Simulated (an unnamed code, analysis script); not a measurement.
# Stoner picture of MnSb

Wanted: E(M), the field that holds each moment, and the spin susceptibility of MnSb.

Main program and level: unnamed code; PBEsol, PAW set soft_1 (files made for PBE).

The database entry behind the starting cell differs from later determinations by our own check (a about 0.5 % long), so it need not match the best structure at ambient conditions.

## Step 1: Set-up

The structure is hexagonal, space group P6_3/mmc (No. 194). Conventional cell: a = 4.150 Å, b = 4.150 Å, c = 5.780 Å, α = 90.00°, β = 90.00°, γ = 120.00°. Nearest to Mn lie 6 Sb at 2.80 Å and 2 Mn at 2.89 Å. Nearest to Sb lie 6 Mn at 2.80 Å. Farther neighbours are not listed.

The cell of this run holds 4 atoms, 2 of them with a starting moment; values «a cell» refer to the cell of the run in question.

## Step 2: Two spin channels first

First a free collinear run, to see which state the typed moments lead to.

input.yaml reads:

```yaml
crystal:
  lattice:
    - [4.15, 0.0, 0.0]
    - [-2.075, 3.5940054257, 0.0]
    - [0.0, 0.0, 5.78]
  atoms:
    - { symbol: Mn, position: [0.0, 0.0, 0.0], spin: 3.5 }
    - { symbol: Mn, position: [0.0, 0.0, 0.5], spin: 3.5 }
    - { symbol: Sb, position: [0.3333333333, 0.6666666667, 0.25] }
    - { symbol: Sb, position: [0.6666666667, 0.3333333333, 0.75] }
magnetization:
  spin_polarized: true
kpoints:
  mp_grid: { grid: [10, 10, 6] }
hamiltonian:
  xc: pbesol
  pseudopotentials: { kind: paw, paw: { folder: soft_1 }, xc_functional: pbe }
scf:
  occupations: { method: fermi_dirac, width: 0.05 }
  max_iter: 120
  convergence: { dr2_threshold: 1.0e-08 }
  lower_state_search: "off"
output:
  write_density: true
  write_potential: true
  elf: true
  volumetric_format: npy
```

The run is started by

```
dft run input.yaml --threads 1 --pin off --max-ram 2560MiB --backend cpu --events-out ev --progress --plain --runs-dir out
```

Numbers of over 12 decimals in the logs are rounded to 6 here.

The program printed:

```text
Engine: dft, aarch64-unknown-linux-gnu
Pseudopotentials: kind: paw
Pseudopotential: Mn, paw, valence charge 15, recommended cutoff 420 eV (normal), soft_1/Mn.paw
Pseudopotential: Sb, paw, valence charge 15, recommended cutoff 420 eV (normal), soft_1/Sb.paw
Functional definition: PBEsol
  exchange = pbesol_x
  correlation = pbesol_c
Crystal: 4 atoms, lattice volume = 86.209 Å³
Basis set: ecut = 420 eV, 1657 PW (Γ)
Bands: 41, of which v1, the nominal top of the filled ones, is band 30 counted from 1 (29 counted from 0)
Symmetry: 24 space group operations
Space group: P63/mmc (ITA 194), of the structure as read, at distance tolerance 4.4e-5 Å
Magnetic group: BNS 194.263 (UNI 1493), of the structure as read, at distance tolerance 4.4e-5 Å
k-points: 56 of 600
Non-local potential: Mn, projectors of the file, l = 0: 3, l = 1: 2, l = 2: 3, l = 3: 1
Non-local potential: Sb, projectors of the file, l = 0: 2, l = 1: 2, l = 2: 2, l = 3: 1
PAW form: soft (Blöchl's): semilocal exchange-correlation on the pseudo side does not see the compensation charge
PAW frozen core: Mn, regenerated for the run's functional, and the local potential with it (the file was generated under x = pbe(κ = 0.804, μ = 0.219515), c = pbe(β = 0.066725))
PAW frozen core: Sb, regenerated for the run's functional, and the local potential with it (the file was generated under x = pbe(κ = 0.804, μ = 0.219515), c = pbe(β = 0.066725))
PAW one-centre angular grid: Mn, 590 points (default); XC on 64 Gauss nodes
PAW one-centre angular grid: Sb, 590 points (default); XC on 64 Gauss nodes
Initial density: superposition of atomic densities (chi_scale 0.1, normalization cell)
Starting moments: Σ|m| = 7 μB on 2 of 4 sites
Initial wavefunctions: pseudopotential atomic-orbital guess
Functional: x = pbesol(κ = 0.804, μ = 0.123457), c = pbesol(β = 0.046)
SCF iter   1: F=—  HF=-20554.132502 eV  |F-HF|=—  |Δ(HF+E_count)|=         —  Δρ=3.94e-2 (↑3.42e-2 ↓3.94e-2)  dr2=5.85e0  dr2_m=6.91e-2  M=6.143 μB ∫|m|=6.826 μB  β_m=0.30  ethr=3.10e-3  ⟨swp⟩=6.7  Hψ=18444  notcnv=0  defer=2
preconditioner: auto → Kerker (q_TF=auto, 2.568 Å⁻¹)  [metal: Δε(μ)=0.009 eV  Ē_g=7.317 eV  σ=0.050 eV  W_gap=0.04  n_scr=22 (ndim 8)  ℏωp=19.6 eV  f_vac=0.000  D(μ)=2.76/eV (n_scr^D=22)]
spin=Collinear: Kerker preconditioning applied to the charge; magnetization (m = ρ↑ − ρ↓) channel mixes plain (no charge-response kernel on spin).
SCF iter   2: F=—  HF=-20553.638790 eV  |F-HF|=—  |Δ(HF+E_count)|=   4.94e-1  Δρ=1.26e-2 (↑1.05e-2 ↓1.26e-2)  dr2=5.25e-1  dr2_m=3.35e-2  M=6.499 μB ∫|m|=7.165 μB  β_m=0.30  ethr=3.10e-3  ⟨swp⟩=2.2  Hψ=7150  notcnv=0  defer=300
Mixer restart at iter 2: flushing history
spin-set hold released at iteration 2 (the charge has settled, or the pull on large starting moments outlasts its swing): the magnetisation degrees of freedom join the quasi-Newton model from the next iteration; the mixer history was flushed
SCF iter   3: F=—  HF=-20553.579804 eV  |F-HF|=—  |Δ(HF+E_count)|=   5.90e-2  Δρ=9.57e-3 (↑9.25e-3 ↓9.57e-3)  dr2=4.10e-1  dr2_m=2.30e-2  M=6.517 μB ∫|m|=7.213 μB  β_m=0.65  ethr=8.75e-4  ⟨swp⟩=2.0  Hψ=5518  notcnv=0  defer=297
SCF iter   4: F=—  HF=-20553.564385 eV  |F-HF|=—  |Δ(HF+E_count)|=   1.54e-2  Δρ=1.35e-2 (↑9.87e-3 ↓1.35e-2)  dr2=3.67e-1  dr2_m=5.13e-3  M=6.676 μB ∫|m|=7.440 μB  β_m=0.51  ethr=6.83e-4  ⟨swp⟩=2.5  Hψ=6572  notcnv=0  defer=297
SCF iter   5: F=—  HF=-20553.509695 eV  |F-HF|=—  |Δ(HF+E_count)|=   5.47e-2  Δρ=4.48e-3 (↑2.24e-3 ↓4.48e-3)  dr2=1.73e-2  dr2_m=6.74e-3  M=6.664 μB ∫|m|=7.465 μB  β_m=0.76  ethr=6.12e-4  ⟨swp⟩=2.1  Hψ=7039  notcnv=0  defer=312
SCF iter   6: F=—  HF=-20553.510011 eV  |F-HF|=—  |Δ(HF+E_count)|=   3.16e-4  Δρ=1.32e-3 (↑1.32e-3 ↓1.28e-3)  dr2=5.47e-3  dr2_m=1.64e-5  M=6.694 μB ∫|m|=7.527 μB  β_m=0.80  ethr=2.89e-5  ⟨swp⟩=2.0  Hψ=6515  notcnv=0  defer=314
SCF iter   7: F=—  HF=-20553.510002 eV  |F-HF|=—  |Δ(HF+E_count)|=   8.86e-6  Δρ=5.64e-4 (↑5.26e-4 ↓5.64e-4)  dr2=1.13e-3  dr2_m=3.20e-6  M=6.695 μB ∫|m|=7.528 μB  β_m=0.90  ethr=9.12e-6  ⟨swp⟩=2.0  Hψ=5073  notcnv=0  defer=314
SCF iter   8: F=—  HF=-20553.509937 eV  |F-HF|=—  |Δ(HF+E_count)|=   6.46e-5  Δρ=1.99e-4 (↑1.99e-4 ↓1.81e-4)  dr2=1.23e-4  dr2_m=5.61e-7  M=6.697 μB ∫|m|=7.530 μB  β_m=0.95  ethr=1.88e-6  ⟨swp⟩=1.9  Hψ=4991  notcnv=0  defer=314
SCF iter   9: F=—  HF=-20553.509935 eV  |F-HF|=—  |Δ(HF+E_count)|=   2.99e-6  Δρ=5.89e-5 (↑5.89e-5 ↓2.80e-5)  dr2=5.72e-6  dr2_m=3.08e-7  M=6.696 μB ∫|m|=7.529 μB  β_m=0.98  ethr=2.05e-7  ⟨swp⟩=1.6  Hψ=4810  notcnv=0  defer=314
SCF iter  10: F=—  HF=-20553.509938 eV  |F-HF|=—  |Δ(HF+E_count)|=   3.13e-6  Δρ=1.13e-5 (↑4.58e-6 ↓1.13e-5)  dr2=2.23e-7  dr2_m=2.43e-8  M=6.696 μB ∫|m|=7.529 μB  β_m=0.99  ethr=9.53e-9  ⟨swp⟩=2.0  Hψ=5545  notcnv=0  defer=314
iter 11 met the thresholds in force, and the SCF goes on: an eigenvalue changes by 0.19 meV, over its tolerance of 0.16 meV (output.eigenvalues, Limitations)
SCF iter  11: F=-20553.509938 eV  HF=-20553.509938 eV  |F-HF|=2.96e-9  |Δ(HF+E_count)|=   7.98e-9  Δρ=1.65e-6 (↑1.65e-6 ↓1.52e-6)  dr2=8.13e-9  dr2_m=4.21e-10  M=6.696 μB ∫|m|=7.528 μB  β_m=0.99  ethr=1.67e-11  ⟨swp⟩=8.4  Hψ=18228  notcnv=0
SCF iter  12: F=-20553.509938 eV  HF=-20553.509938 eV  |F-HF|=1.86e-10  |Δ(HF+E_count)|=  9.28e-10  Δρ=4.35e-7 (↑4.35e-7 ↓3.08e-7)  dr2=4.81e-10  dr2_m=2.00e-11  M=6.696 μB ∫|m|=7.528 μB  ethr=1.36e-11  ⟨swp⟩=1.0  Hψ=11721  notcnv=0
SCF 1 converged in 12 iterations: F = -20553.509938 eV  dr2 = 4.81e-10
  greatest PAW one-centre occupation: 1.000 electrons in one spin orbital (limit 2), on the Mn atom at site 1 (counted from 0), in its partial waves of l = 0
SCF converged after 12 iterations
an eigenvalue changed by more than its tolerance at an iteration that met the thresholds in force, so the SCF went on 1 time: the last check found none over its tolerance
Magnetization: 6.6959 μB (33.3480 up, 26.6520 down)
Absolute magnetization: 7.5352 μB (∫|ρ↑−ρ↓|, with the PAW one-centre terms)
Spin contamination: 0.3179 ħ² per cell (⟨S²⟩ above its minimum at these occupations)
Per-site moments (μB) at R_I (Å): [(3.418667, 1.154179), (3.418667, 1.154179), (-0.121469, 1.154179), (-0.121469, 1.154179)]
Free energy (F): -20553.509938 eV
Harris-Foulkes:  -20553.509938 eV  (|F-HF|=1.86e-10)
Internal energy: -20553.495141 eV  (E = F + TS)
E sigma→0 (E₀):  -20553.502539 eV
Entropy (-TS):   -0.014797 eV (-3.699 meV/atom)
Fermi energy:    12.023092 eV
--- Per-component energies (eV) ---
  E_band       = -835.018968
  E_kinetic    = 957.623454
  E_local      = -7845.389091  (includes V_loc(G=0)·N_el)
  E_nonlocal   = 1714.905910
  E_hartree    = 3110.600668
  E_xc         = -408.908458
  E_vxc        = -454.491880  (∫ρ·V_xc dr)
  E_paw        = -11541.156404  (= ΣΔE_a)
  E_vpaw       = -1428.868462  (= ΣTr[D̂ρ^β])
  E_aug_tail   = 0.000469  (compensation charges beyond the density's cutoff)
  E_ewald      = -6542.174698
  E_core_change = 1.003011  (= ΣΔE_core)
  E_smearing   = -0.014797  (= −TS)
  E_closure    = -0.000000  (closes the sum)
  Σ components = -20553.509938   (vs F -20553.509938, Δ=0.00e0)
--- Band table (eV; the first three rows and the last of 112) ---
  k-point 0 ↑: bands = [... 26 lower, 9.4390, 9.4390, 10.1761, 10.1761, 11.5265, 12.4771, 12.4771, 14.2754, ... 7 higher]
  k-point 1 ↑: bands = [... 26 lower, 9.3470, 9.3470, 10.0324, 10.0324, 11.3927, 12.7081, 12.7081, 13.8052, ... 7 higher]
  k-point 2 ↑: bands = [... 26 lower, 9.3175, 9.3175, 9.7615, 9.7615, 11.1697, 12.4621, 13.2153, 13.2153, ... 7 higher]
  k-point 55 ↓: bands = [... 26 lower, 12.4726, 12.4726, 12.7273, 12.7273, 13.0712, 13.0712, 13.4309, 13.4309, ... 7 higher]
```

Run time: 33 s. Hardware: 1 thread of Arm Neoverse V1, shared host; peak memory 0.5 GiB.

Spin moment in the atom's sphere by atom:

```tsv
atom	spin moment in the atom's sphere (μB)
Mn1	3.42
Mn2	3.42
Sb3	-0.12
Sb4	-0.12
```

Tables count atoms from 1; parts of the log count from 0.

The run ends ferromagnetic on the main sites, with smaller opposed moments on others, with a net moment of 6.70 μB a cell. Only this order was typed.

Spin density in the ac plane at fractional y = 0.000, with atoms of Mn within 0.2 Å of it.

Ten even steps from '0' (0.0 e/Å³) to '9' (6.3 e/Å³), each cell a mean:
```
63000000000014
21000000000001
00000000000000
00000000000000
00000000000000
00000000000000
00000000000000
21000000000001
74100000000015
95100000000026
42000000000012
00000000000000
00000000000000
00000000000000
00000000000000
00000000000000
00000000000000
52000000000013
95100000000026
```
Columns run along a (4.1 Å), rows up along c (5.8 Å). Atoms in or near the plane, at fractional coordinates: Mn at (0.00, 0.00), Mn at (0.00, 0.50).

Valence density in the ac plane at fractional y = 0.000, with atoms of Mn within 0.2 Å of it. It is the smooth field of the valence electrons, not physical close to the nuclei.

Ten steps, logarithmic in the rise over the least value, from '_' (0 e/Å³) to '@' (26 e/Å³), each cell a mean:
```
@@##==..______________::**%%
**++::..______________..==**
::::..__________________..::
..__________________________
____________________________
..________________________..
--::..__________________..--
##**--..______________..==**
@@%%==..______________::**%%
@@%%++::______________::**@@
%%##--..______________..++##
==--..________________..::==
....______________________..
____________________________
____________________________
::..____________________....
++==::________________..::==
%%##==..______________::++##
@@%%++::______________::**@@
```
Columns run along a (4.1 Å), rows up along c (5.8 Å). Atoms in or near the plane, at fractional coordinates: Mn at (0.00, 0.00), Mn at (0.00, 0.50).

ELF in the ac plane at fractional y = 0.000, with atoms of Mn within 0.2 Å of it. It is the smooth field of the valence electrons, not physical close to the nuclei.

Ten even steps from '0' (0.16) to '9' (0.78), each cell a mean:
```
87300222210047
54102333331024
10014544543100
01235544454310
22345544455422
00135544554210
21013444442001
64101333330025
97300122210158
98300111110158
75201233320036
32003444442002
00024544554200
12345544455421
11245544455321
00024544553100
32002444441012
86200222220047
98300111110158
```
Columns run along a (4.1 Å), rows up along c (5.8 Å). Atoms in or near the plane, at fractional coordinates: Mn at (0.00, 0.00), Mn at (0.00, 0.50).

## Step 3: Mesh refined

Levels at the Fermi energy are partly filled, so moments and energy differences can hang on the k-mesh, and the state is solved again on a denser one.

input.yaml, the sections that differ from step 2:

```yaml
crystal:
  lattice:
    - [4.15, 0.0, 0.0]
    - [-2.075, 3.5940054257, 0.0]
    - [0.0, 0.0, 5.78]
  atoms:
    - { symbol: Mn, position: [0.0, 0.0, 0.0], spin: 3.42 }
    - { symbol: Mn, position: [0.0, 0.0, 0.5], spin: 3.42 }
    - { symbol: Sb, position: [0.3333333333, 0.6666666667, 0.25] }
    - { symbol: Sb, position: [0.6666666667, 0.3333333333, 0.75] }
kpoints:
  mp_grid: { grid: [11, 11, 7] }
basis:
  ecutwfc: 420.0
checkpoint:
  read: start
  write: ck
  compress: false
  write_wavefunctions: false
  write_every: 100000
# magnetization, hamiltonian, scf: as in step 2
# output: removed
```

The run is started by

```
dft run input.yaml --threads 2 --pin off --max-ram 5120MiB --backend cpu --events-out ev --progress --plain --runs-dir out
```

The program printed:

```text
[...]
Absolute magnetization: 7.5450 μB (∫|ρ↑−ρ↓|, with the PAW one-centre terms)
[...]
Per-site moments (μB) at R_I (Å): [(3.426533, 1.154179), (3.426533, 1.154179), (-0.119180, 1.154179), (-0.119180, 1.154179)]
Free energy (F): -20553.505392 eV
[...]
Internal energy: -20553.486950 eV  (E = F + TS)
E sigma→0 (E₀):  -20553.496171 eV
Entropy (-TS):   -0.018442 eV (-4.611 meV/atom)
Fermi energy:    12.017086 eV
[...]
[key lines of the parts left out:]
SCF converged after 7 iterations
Magnetization: 6.7253 μB (33.3626 up, 26.6374 down)
```

Elapsed: 10 s, on 2 threads; peak memory 0.54 GiB; 20 s of CPU time.

Spin moment in the atom's sphere by atom:

```tsv
atom	spin moment in the atom's sphere (μB)
Mn1	3.43
Mn2	3.43
Sb3	-0.12
Sb4	-0.12
```

The run ends ferromagnetic on the main sites, with smaller opposed moments on others, with a net moment of 6.72 μB a cell, against 6.70 μB on the first mesh.

## Step 4: Without spin

The state without spin is the zero of E(M).

input.yaml, the sections that differ from step 3:

```yaml
crystal:
  lattice:
    - [4.15, 0.0, 0.0]
    - [-2.075, 3.5940054257, 0.0]
    - [0.0, 0.0, 5.78]
  atoms:
    - { symbol: Mn, position: [0.0, 0.0, 0.0] }
    - { symbol: Mn, position: [0.0, 0.0, 0.5] }
    - { symbol: Sb, position: [0.3333333333, 0.6666666667, 0.25] }
    - { symbol: Sb, position: [0.6666666667, 0.3333333333, 0.75] }
scf:
  occupations: { method: fermi_dirac, width: 0.05 }
  max_iter: 120
  convergence: { dr2_threshold: 1.0e-08 }
# kpoints, hamiltonian, basis: as in step 3
# magnetization: removed
# checkpoint: removed
```

The run is started by

```
dft run input.yaml --threads 1 --pin off --max-ram 2560MiB --backend cpu --events-out ev --progress --plain --runs-dir out
```

The program printed:

```text
[...]
Crystal: 4 atoms, lattice volume = 86.209 Å³
Basis set: ecut = 420 eV, 1657 PW (Γ)
Bands: 35, of which v1, the nominal top of the filled ones, is band 30 counted from 1 (29 counted from 0)
Symmetry: 24 space group operations
[...]
k-points: 64 of 847
[...]
SCF iter   1: F=—  HF=-20559.366166 eV  |F-HF|=—  |Δ(HF+E_count)|=         —  Δρ=2.82e-1  dr2=8.56e1  ethr=3.10e-3  ⟨swp⟩=5.8  Hψ=8213  notcnv=0
[...]
SCF iter  11: F=-20551.578795 eV  HF=-20551.578795 eV  |F-HF|=8.00e-10  |Δ(HF+E_count)|=   5.60e-9  Δρ=1.89e-6  dr2=3.18e-9  ethr=1.67e-11  ⟨swp⟩=3.0  Hψ=4708  notcnv=0
SCF 1 converged in 11 iterations: F = -20551.578795 eV  dr2 = 3.18e-9
[...]
SCF converged after 11 iterations
Free energy (F): -20551.578795 eV
[...]
Internal energy: -20551.483125 eV  (E = F + TS)
E sigma→0 (E₀):  -20551.530960 eV
Entropy (-TS):   -0.095670 eV (-23.917 meV/atom)
Fermi energy:    11.517461 eV
[...]
```

Wall time 11 s (1 thread); peak memory 0.41 GiB.

The free collinear run lies 1927 meV below it.

## Step 5: Without spin, levels printed

input.yaml, as its differences from that of step 4:

```diff
@@ -21 +21,3 @@
   ecutwfc: 420.0
+output:
+  eigenvalues: true
```

The program printed:

```text
[...]
Crystal: 4 atoms, lattice volume = 86.209 Å³
Basis set: ecut = 420 eV, 1657 PW (Γ)
Bands: 36, of which v1, the nominal top of the filled ones, is band 30 counted from 1 (29 counted from 0)
Symmetry: 24 space group operations
[...]
k-points: 64 of 847
[...]
--- Band table (eV; the first three rows and the last of 64) ---
  k-point 0: bands = [... 26 lower, 11.0498, 11.0498, 11.7121, 11.7121, 12.4377, 12.4377, 12.8647, 14.3652, ... 2 higher]
  k-point 1: bands = [... 26 lower, 10.8415, 10.8415, 11.5635, 11.5635, 12.6846, 12.7723, 12.7723, 13.8097, ... 2 higher]
  k-point 2: bands = [... 26 lower, 10.7539, 10.7539, 11.3602, 11.3602, 12.2937, 12.7739, 13.3599, 13.3599, ... 2 higher]
  k-point 63: bands = [... 26 lower, 10.9059, 11.1248, 11.1726, 11.2153, 11.6423, 11.7115, 11.8770, 12.0083, ... 2 higher]
[key lines of the parts left out:]
SCF converged after 11 iterations
Free energy (F): -20551.578795 eV
Fermi energy:    11.517462 eV
```

It took 11 s on 1 thread; peak memory 0.41 GiB.

## Step 6: Total moment fixed at 0.971 μB

Two Fermi levels, one a spin, hold the total moment exactly, which reaches states that a free run would leave.

input.yaml, the sections that differ from step 5:

```yaml
crystal:
  lattice:
    - [4.15, 0.0, 0.0]
    - [-2.075, 3.5940054257, 0.0]
    - [0.0, 0.0, 5.78]
  atoms:
    - { symbol: Mn, position: [0.0, 0.0, 0.0], spin: 0.4855 }
    - { symbol: Mn, position: [0.0, 0.0, 0.5], spin: 0.4855 }
    - { symbol: Sb, position: [0.3333333333, 0.6666666667, 0.25] }
    - { symbol: Sb, position: [0.6666666667, 0.3333333333, 0.75] }
magnetization:
  spin_polarized: true
  initial_magnetization: 0.971
  spin_locking: { lock_magnetization: hard }
scf:
  occupations: { method: fermi_dirac, width: 0.05 }
  max_iter: 120
  convergence: { dr2_threshold: 1.0e-08 }
  lower_state_search: "off"
# kpoints, hamiltonian, basis: as in step 5
# output: removed
```

The program printed:

```text
[...]
Crystal: 4 atoms, lattice volume = 86.209 Å³
Basis set: ecut = 420 eV, 1657 PW (Γ)
Bands: 37, of which v1, the nominal top of the filled ones, is band 30 counted from 1 (29 counted from 0)
Symmetry: 24 space group operations
[...]
k-points: 64 of 847
[...]
Starting moments: Σ|m| = 0.971 μB on 2 of 4 sites
[...]
SCF iter   1: F=—  HF=-20553.077986 eV  |F-HF|=—  |Δ(HF+E_count)|=         —  Δρ=5.75e-2 (↑5.75e-2 ↓4.67e-2)  dr2=1.31e1  dr2_m=3.30e-2  M=0.971 μB ∫|m|=1.235 μB  β_m=0.30  ethr=3.10e-3  ⟨swp⟩=6.1  Hψ=18081  notcnv=0
[...]
SCF iter  17: F=-20551.683500 eV  HF=-20551.683500 eV  |F-HF|=1.53e-9  |Δ(HF+E_count)|=   1.10e-8  Δρ=1.15e-6 (↑1.15e-6 ↓9.64e-7)  dr2=1.80e-9  dr2_m=1.09e-10  M=0.971 μB ∫|m|=1.470 μB  ethr=1.67e-11  ⟨swp⟩=3.0  Hψ=10926  notcnv=0
SCF 1 converged in 17 iterations: F = -20551.683500 eV  dr2 = 1.80e-9
[...]
SCF converged after 17 iterations
Stability checked in part: among states of this total moment the steps that led to this state did not find it unstable. No probe was made; neither looks for a lower state of another moment (fixed_total_moment; see scf.lower_state_search)
Magnetization: 0.9710 μB (30.4855 up, 29.5145 down)
Absolute magnetization: 1.4708 μB (∫|ρ↑−ρ↓|, with the PAW one-centre terms)
[...]
Per-site moments (μB) at R_I (Å): [(0.591190, 1.154179), (0.591190, 1.154179), (-0.054760, 1.154179), (-0.054760, 1.154179)]
Free energy (F): -20551.683500 eV
[...]
Internal energy: -20551.597982 eV  (E = F + TS)
E sigma→0 (E₀):  -20551.640741 eV
Entropy (-TS):   -0.085519 eV (-21.380 meV/atom)
Fermi energy:    11.524302 (↑ 11.328066, ↓ 11.720538) eV
[...]
```

The job ended after 33 s (1 thread; peak memory 0.5 GiB).

The energy is -105 meV from the state without spin, and the largest site carries 0.591 μB.

## Step 7: Total moment fixed at 1.943 μB

input.yaml, the sections that differ from step 6:

```yaml
crystal:
  lattice:
    - [4.15, 0.0, 0.0]
    - [-2.075, 3.5940054257, 0.0]
    - [0.0, 0.0, 5.78]
  atoms:
    - { symbol: Mn, position: [0.0, 0.0, 0.0], spin: 0.9715 }
    - { symbol: Mn, position: [0.0, 0.0, 0.5], spin: 0.9715 }
    - { symbol: Sb, position: [0.3333333333, 0.6666666667, 0.25] }
    - { symbol: Sb, position: [0.6666666667, 0.3333333333, 0.75] }
magnetization:
  spin_polarized: true
  initial_magnetization: 1.943
  spin_locking: { lock_magnetization: hard }
# kpoints, hamiltonian, scf, basis: as in step 6
```

The program printed:

```text
[...]
Crystal: 4 atoms, lattice volume = 86.209 Å³
Basis set: ecut = 420 eV, 1657 PW (Γ)
Bands: 38, of which v1, the nominal top of the filled ones, is band 30 counted from 1 (29 counted from 0)
Symmetry: 24 space group operations
[...]
k-points: 64 of 847
[...]
Starting moments: Σ|m| = 1.943 μB on 2 of 4 sites
[...]
Absolute magnetization: 2.7488 μB (∫|ρ↑−ρ↓|, with the PAW one-centre terms)
[...]
Per-site moments (μB) at R_I (Å): [(1.149485, 1.154179), (1.149485, 1.154179), (-0.101015, 1.154179), (-0.101015, 1.154179)]
Free energy (F): -20551.946276 eV
[...]
Internal energy: -20551.870820 eV  (E = F + TS)
E sigma→0 (E₀):  -20551.908548 eV
Entropy (-TS):   -0.075456 eV (-18.864 meV/atom)
Fermi energy:    11.580387 (↑ 11.248932, ↓ 11.911843) eV
[...]
[key lines of the parts left out:]
SCF converged after 17 iterations
Magnetization: 1.9430 μB (30.9715 up, 29.0285 down)
```

Run time: 42 s. Hardware: 1 thread; peak memory 0.51 GiB.

The energy is -367 meV from the state without spin, and the largest site carries 1.15 μB, while atom no. 3 (Sb) stands against the total with -0.10 μB.

[end of part 1 of 2]

[Logs and program files are shortened in this print: banners, set-up blocks, solver, clock and traceback lines can be left out without a mark of their own.]

[Logs are printed without paths, hosts, clocks, repeated set-up lines and the standing remarks that a program may print on its own settings, such as how far it seeks lower states.]

[Hosts, paths, dates, database ids (printed as entryN), source tags and the programs' standing remarks are cut or masked in the printed files.]
